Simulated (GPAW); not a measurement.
A self-consistent single point of TlI (Cm, 4 atoms in the cell) with GPAW.

Method: PBEsol, real-space grid, GPAW PAW datasets PBEsol (made by gpaw-setup) run with GPAW 25.7.0.

The change in words: lattice scaled by 0.98. Reference geometry:
```xyz
4
Lattice="2.3448 -6.5637 0.0000 2.3448 6.5637 0.0000 0.0000 0.0000 5.2594" Properties=species:S:1:pos:R:3 pbc="T T T"
Tl     2.3448     1.4238     3.9945
Tl     2.3448    -1.4238     1.3148
I      2.3448     4.7783     3.9445
I      2.3448    -4.7783     1.3148
```

Reference input (self-consistent single point, DFT PBEsol, real-space grid, GPAW PAW datasets PBEsol (made by gpaw-setup)): mode = fd; h = 0.18 Å; xc = PBEsol; kpts = 3 3 2; mesh shift (steps) = 0 0 0; occupations.name = fixed-uniform; nbands = -4; convergence.bands = -2; symmetry.symmorphic = false; symmetry.tolerance = 0.0005; maxiter = 100. This run's input differs from it in these lines:

```diff
@@ -4,5 +4,5 @@
 atoms = Atoms(['Tl', 'Tl', 'I', 'I'],
-              cell=[[2.344758, -6.563717, 0.000000],
-                    [2.344758, 6.563717, 0.000000],
-                    [0.000000, 0.000000, 5.259391]],
+              cell=[[2.297863, -6.432443, 0.000000],
+                    [2.297863, 6.432443, 0.000000],
+                    [0.000000, 0.000000, 5.154203]],
               scaled_positions=[[0.391540, 0.608460, 0.759507],
```

The program printed (abridged):

```
     iter     time        total  log10-change:
                         energy   eigst   dens
iter:   1 --:--:--   -11.787583   +0.52
iter:   2 --:--:--   -11.798971   -0.12  -1.50
iter:   3 --:--:--   -11.689339   -0.31  -1.54
iter:   4 --:--:--   -11.684656   -0.42  -1.75
iter:   5 --:--:--   -11.719707   -0.86  -1.90
iter:   6 --:--:--   -11.679843   -1.01  -1.91
iter:   7 --:--:--   -11.681717   -1.41  -2.68
iter:   8 --:--:--   -11.681978c  -1.65  -2.52
iter:   9 --:--:--   -11.679805c  -1.79  -2.51
iter:  10 --:--:--   -11.679611c  -1.86  -2.83
iter:  11 --:--:--   -11.680198c  -2.08  -2.99
   [... lines left out ...]
iter: 100 --:--:--   -11.679596c  -5.89  -11.56c

Did not converge!

Here are some tips:

1) Make sure the geometry and spin-state is physically sound.
2) Use less aggressive density mixing.
3) Solve the eigenvalue problem more accurately at each scf-step.
4) Use a smoother distribution function for the occupation numbers.
5) Try adding more empty states.
6) Use enough k-points.
7) Don't let your structure optimization algorithm take too large steps.
8) Solve the Poisson equation more accurately.
9) Better initial guess for the wave functions.

See details here:

    https://gpaw.readthedocs.io/documentation/convergence.html
Traceback (most recent call last):
   [... frames left out ...]
gpaw.KohnShamConvergenceError: Did not converge!  See text output for help.
```

The run ended unconverged after 100 iterations. 

The starting cell comes from a database of computed structures (which also holds hypothetical and non-ambient phases and stackings), without a prior relaxation at this level. Its lattice was rescaled by up to half a per cent. One atom was moved a little off its site on purpose. For this run, on top of that: lattice scaled by 0.98.

Cost on one core of a shared machine: roughly 3 min.
